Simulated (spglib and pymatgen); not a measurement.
# Lu5Ge4 in Pnma

```cif
data_Ge16Lu20
_chemical_formula_sum 'Lu20 Ge16'
_space_group_name_H-M_alt 'Pnma'
_space_group_IT_number 62
_space_group_name_Hall '-P 2ac 2n'
_cell_length_a 7.36424
_cell_length_b 14.16996
_cell_length_c 7.46203
_cell_angle_alpha 90.000
_cell_angle_beta 90.000
_cell_angle_gamma 90.000
loop_
_atom_site_label
_atom_site_type_symbol
_atom_site_symmetry_multiplicity
_atom_site_Wyckoff_symbol
_atom_site_fract_x
_atom_site_fract_y
_atom_site_fract_z
_atom_site_occupancy
Lu1 Lu 8 d 0.12609 0.61884 0.33900 1
Lu2 Lu 8 d 0.02582 0.10004 0.17661 1
Lu3 Lu 4 c 0.20923 0.25000 0.50150 1
Ge1 Ge 8 d 0.21526 0.04321 0.53455 1
Ge2 Ge 4 c 0.07471 0.25000 0.88044 1
Ge3 Ge 4 c 0.33350 0.25000 0.14186 1
```

Problem. What layers does a cut along (010) meet, and what is the surface unit cell?

Solution. Surface mesh 7.364 Å × 7.462 Å, angle 90.0°, area 54.95 Å². The stacking repeats (up to a lateral shift) every 14.170 Å. Layers (atoms within 0.1 Å grouped), per mesh:

```json
[
 {"layer": "1", "height (Å)": "0.00", "atoms": "Lu2", "gap to next (Å)": "0.27"},
 {"layer": "2", "height (Å)": "0.27", "atoms": "Lu2", "gap to next (Å)": "0.81"},
 {"layer": "3", "height (Å)": "1.07", "atoms": "Ge2", "gap to next (Å)": "1.22"},
 {"layer": "4", "height (Å)": "2.30", "atoms": "Ge2", "gap to next (Å)": "0.81"},
 {"layer": "5", "height (Å)": "3.10", "atoms": "Lu2", "gap to next (Å)": "0.27"},
 {"layer": "6", "height (Å)": "3.37", "atoms": "Lu2", "gap to next (Å)": "1.86"},
 {"layer": "7", "height (Å)": "5.23", "atoms": "Ge4 Lu2", "gap to next (Å)": "1.86"},
 {"layer": "8", "height (Å)": "7.08", "atoms": "Lu2", "gap to next (Å)": "0.27"},
 {"layer": "9", "height (Å)": "7.35", "atoms": "Lu2", "gap to next (Å)": "0.81"},
 {"layer": "10", "height (Å)": "8.16", "atoms": "Ge2", "gap to next (Å)": "1.22"},
 {"layer": "11", "height (Å)": "9.38", "atoms": "Ge2", "gap to next (Å)": "0.81"},
 {"layer": "12", "height (Å)": "10.19", "atoms": "Lu2", "gap to next (Å)": "0.27"},
 {"layer": "13", "height (Å)": "10.45", "atoms": "Lu2", "gap to next (Å)": "1.86"},
 {"layer": "14", "height (Å)": "12.31", "atoms": "Ge4 Lu2", "gap to next (Å)": "1.86"}
]
```

Coordinates from mp-1199467 of the Materials Project (computed, not measured). Worked out with spglib and pymatgen to 0.01 Å.
